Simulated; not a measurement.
Input and output of a self-consistent single point for La (P3m1, 4 atoms in the cell) (unnamed code).

Method: PBEsol, default PAW files made with PBE (plane waves; the unnamed code).

The change in words: lattice scaled by 0.98; kpoints.mp_grid.grid: 10 10 3 → 7 7 2. Reference geometry:
```
La
1.0
    1.87557    -3.24859     0.00000
    1.87557     3.24859     0.00000
    0.00000     0.00000    12.09920
La
4
Direct
  0.00000   0.00000   0.50413
  0.00000   0.00000   0.00000
  0.33333   0.66667   0.25000
  0.66667   0.33333   0.75000
```

Reference input (self-consistent single point, DFT, PBEsol, plane waves, default PAW files made with PBE): basis.ecutwfc = 30.9 Ry; kpoints.mp_grid.grid = 10 10 3; hamiltonian.xc = pbesol; hamiltonian.pseudopotentials = {kind: paw} (the program's default PAW files); scf.occupations.method = fermi_dirac; scf.occupations.width = 0.0073 Ry. This run's input differs from it in these lines:

Input for the unnamed code:
```diff
@@ -3,5 +3,5 @@
   lattice:
-    - [1.875575, -3.248591, 0.000000]
-    - [1.875575, 3.248591, 0.000000]
-    - [0.000000, 0.000000, 12.099200]
+    - [1.838063, -3.183619, 0.000000]
+    - [1.838063, 3.183619, 0.000000]
+    - [0.000000, 0.000000, 11.857216]
   atoms:
@@ -15,3 +15,3 @@
   mp_grid:
-    grid: [10, 10, 3]
+    grid: [7, 7, 2]
 hamiltonian:
```

Output (repeated stretches shortened):

```
SCF iter   1: F=—  HF=-24645.239823 eV  |F-HF|=—  |Δ(HF+E_count)|=         —  Δρ=3.91e-3  dr2=2.58e-2  ethr=1.77e-3  ⟨swp⟩=6.3  Hψ=2186  notcnv=0
all-band conjugate gradients solve this SCF's bands
preconditioner: auto → Kerker (q_TF=auto, 2.253 Å⁻¹)
SCF iter   2: F=—  HF=-24645.235327 eV  |F-HF|=—  |Δ(HF+E_count)|=   4.50e-3  Δρ=2.44e-3  dr2=9.52e-3  ethr=5.87e-5  ⟨swp⟩=2.4  Hψ=853  notcnv=0
SCF iter   3: F=—  HF=-24645.234281 eV  |F-HF|=—  |Δ(HF+E_count)|=   1.05e-3  Δρ=4.56e-4  dr2=7.15e-4  ethr=2.16e-5  ⟨swp⟩=1.5  Hψ=480  notcnv=0
SCF iter   4: F=—  HF=-24645.234210 eV  |F-HF|=—  |Δ(HF+E_count)|=   7.05e-5  Δρ=1.53e-4  dr2=4.72e-5  ethr=1.63e-6  ⟨swp⟩=1.4  Hψ=454  notcnv=0
SCF iter   5: F=—  HF=-24645.234234 eV  |F-HF|=—  |Δ(HF+E_count)|=   2.34e-5  Δρ=3.20e-5  dr2=9.96e-7  ethr=1.07e-7  ⟨swp⟩=2.1  Hψ=536  notcnv=0
SCF iter   6: F=—  HF=-24645.234234 eV  |F-HF|=—  |Δ(HF+E_count)|=   1.24e-7  Δρ=7.43e-6  dr2=1.11e-7  ethr=2.27e-10  ⟨swp⟩=11.3  Hψ=2492  notcnv=0
SCF iter   7: F=-24645.234234 eV  HF=-24645.234234 eV  |F-HF|=3.11e-8  |Δ(HF+E_count)|=   3.33e-9  Δρ=1.74e-6  dr2=3.39e-8  ethr=2.27e-10  ⟨swp⟩=5.1  Hψ=1458  notcnv=0
SCF 1 converged in 7 iterations: F = -24645.234234 eV  dr2 = 3.39e-8
Free energy (F): -24645.234234 eV
Internal energy: -24645.055762 eV  (E = F + TS)
E sigma→0 (E₀):  -24645.144998 eV
Entropy (-TS):   -0.178472 eV (-44.618 meV/atom)
Fermi energy:    11.787256 eV
--- Forces (eV/Å), atoms counted from 1 ---
  atom   1  La    -0.00000000    -0.00000000    -0.10477101
  atom   2  La     0.00000000     0.00000000     0.03271528
  atom   3  La     0.00000000    -0.00000000     0.03251601
  atom   4  La    -0.00000000     0.00000000     0.03954494
--- Stress (GPa, compression-positive) ---
       -0.614740       0.000000      -0.000000
        0.000000      -0.614740       0.000000
       -0.000000      -0.000000      -0.255284
  P = ⅓ Tr σ = -0.4949 GPa (-4.949 kbar)
  The stress holds the Pulay correction. Without it, at fixed plane waves, as pw.x and ABINIT print it: P = -0.4976 GPa
```

The run converged in 7 iterations. Against the reference run the free energy goes down by 24.6 meV/atom, the pressure goes from -1.82 to -0.49 GPa and the largest force goes from 0.085 to 0.105 eV/Å.

The starting cell has typed, rounded lattice constants, without a prior relaxation at this level. Its lattice was rescaled by up to half a per cent. One atom was moved a little off its site on purpose. For this run, on top of that: lattice scaled by 0.98. The unnamed code's pressure includes its estimate of the finite-basis (Pulay) stress.
